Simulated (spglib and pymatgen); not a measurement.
# K₂LiTlF₆ structure problem

Input:

```yaml
crystal:
  lattice:
    - [0.00000, 4.26476, 4.26476]
    - [4.26476, 0.00000, 4.26476]
    - [4.26476, 4.26476, 0.00000]
  atoms:
    - { symbol: K, position: [0.75000, 0.75000, 0.75000] }
    - { symbol: K, position: [0.25000, 0.25000, 0.25000] }
    - { symbol: Li, position: [0.50000, 0.50000, 0.50000] }
    - { symbol: Tl, position: [0.00000, 0.00000, 0.00000] }
    - { symbol: F, position: [0.74328, 0.25672, 0.25672] }
    - { symbol: F, position: [0.25672, 0.74328, 0.74328] }
    - { symbol: F, position: [0.25672, 0.74328, 0.25672] }
    - { symbol: F, position: [0.74328, 0.25672, 0.74328] }
    - { symbol: F, position: [0.25672, 0.25672, 0.74328] }
    - { symbol: F, position: [0.74328, 0.74328, 0.25672] }
```

Question: Find the space group, the conventional cell and the occupied Wyckoff positions.

Answer: Cubic, point group m-3m, Pearson symbol cF40; the primitive cell holds 10 atoms. Sites, in one of the equivalent choices of origin:

Space group Fm-3m (No. 225); a = b = c = 8.530 Å, α = β = γ = 90.00°

| atom | site | symmetry | x | y | z |
|---|---|---|---|---|---|
| K | 8c | -43m | 0.2500 | 0.2500 | 0.2500 |
| Li | 4b | m-3m | 0.5000 | 0.5000 | 0.5000 |
| Tl | 4a | m-3m | 0.0000 | 0.0000 | 0.0000 |
| F | 24e | 4m.m | 0.0000 | 0.0000 | 0.2567 |

Structure: Materials Project mp-1111658, relaxed with DFT. (spglib and pymatgen; tolerance 0.01 Å.)
